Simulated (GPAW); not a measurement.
GPAW 25.7.0, DFT, PBE, plane waves, PAW datasets of gpaw-data 1.0.1: ScAlCO, atoms displaced (from the phase in space group 186, mp-1080747) (C2O2Al2Sc2), 8 atoms. Basis and mesh were picked for this test and aren't claimed converged.

```yaml
cell: 3.24, 3.24, 10.17 Å; 90, 90, 120°
distance_to_the_nearest_atom: 1.79 to 2.16 Å
task: scf
mode.name: pw
mode.ecut: 500 eV
xc: PBE
k mesh: 6×6×2
kpts.gamma: true
occupations.name: fermi-dirac
occupations.width: 0.02 eV
convergence.density (electrons an electron): 1e-05
maxiter: 150
parallel.kpt: 2
parallel.band: 1
parallel.domain: 1
parallel.sl_auto: false
parallel.augment_grids: true
eigensolver.name: dav (default)
eigensolver.niter: 2 (default)
mixer.method: separate (default)
convergence.eigenstates (eV² an electron): 4e-08 (default)
convergence.energy (eV an electron): 0.0005 (default)
k-points after symmetry: 40
bands: 33
electrons: 48
plane_waves: 2372
coarse_grid: 18*18*54
symmetry_operations: 1
```

One run each.

All on 2 ranks. Base settings, kept where nothing else is said: mixer.beta = 0.05 (default), mixer.nmaxold = 5 (default), mixer.weight = 50 (default), mixer.backend = pulay (default). The settings tried:
- mixer.beta = 0.2, mixer.nmaxold = 8, mixer.weight = 10
- mixer.beta = 0.6, mixer.nmaxold = 8, mixer.weight = 1
- mixer.beta = 0.02, mixer.weight = 100
- mixer.beta = 0.4, mixer.nmaxold = 8, mixer.backend = broyden
- mixer.beta = 0.1, mixer.nmaxold = 3, mixer.weight = 1
- mixer.beta = 0.2, mixer.backend = fft
- mixer.beta = 0.1
- mixer.beta = 0.3, mixer.nmaxold = 3, mixer.weight = 1
- mixer.backend = fft
- mixer.beta = 0.2, mixer.backend = broyden
- the base settings
- mixer.beta = 0.1, mixer.nmaxold = 1
- mixer.beta = 0.2
- mixer.backend = broyden

Question: Name the extremes by SCF iterations: fewest, most, and any that don't converge.

Answer: Fewest SCF iterations, with those close behind: mixer.beta = 0.3, mixer.nmaxold = 3, mixer.weight = 1 (20); mixer.beta = 0.2 (20); mixer.beta = 0.4, mixer.nmaxold = 8, mixer.backend = broyden (20); mixer.beta = 0.2, mixer.backend = fft (20); mixer.beta = 0.6, mixer.nmaxold = 8, mixer.weight = 1 (22). Most among those that reach the base run's result: mixer.beta = 0.1, mixer.nmaxold = 1 (90). All converged.

```json
[
 {"setting": "mixer.beta = 0.3, mixer.nmaxold = 3, mixer.weight = 1", "SCF iterations": "20", "end": "converged"},
 {"setting": "mixer.beta = 0.2", "SCF iterations": "20", "end": "converged"},
 {"setting": "mixer.beta = 0.4, mixer.nmaxold = 8, mixer.backend = broyden", "SCF iterations": "20", "end": "converged"},
 {"setting": "mixer.beta = 0.2, mixer.backend = fft", "SCF iterations": "20", "end": "converged"},
 {"setting": "mixer.beta = 0.6, mixer.nmaxold = 8, mixer.weight = 1", "SCF iterations": "22", "end": "converged"},
 {"setting": "mixer.beta = 0.2, mixer.nmaxold = 8, mixer.weight = 10", "SCF iterations": "24", "end": "converged"},
 {"setting": "mixer.beta = 0.2, mixer.backend = broyden", "SCF iterations": "24", "end": "converged"},
 {"setting": "mixer.beta = 0.1, mixer.nmaxold = 3, mixer.weight = 1", "SCF iterations": "26", "end": "converged"},
 {"setting": "mixer.beta = 0.1", "SCF iterations": "27", "end": "converged"},
 {"setting": "the base settings", "SCF iterations": "34", "end": "converged"},
 {"setting": "mixer.backend = fft", "SCF iterations": "35", "end": "converged"},
 {"setting": "mixer.beta = 0.02, mixer.weight = 100", "SCF iterations": "41", "end": "converged"},
 {"setting": "mixer.backend = broyden", "SCF iterations": "54", "end": "converged"},
 {"setting": "mixer.beta = 0.1, mixer.nmaxold = 1", "SCF iterations": "90", "end": "converged"}
]
```
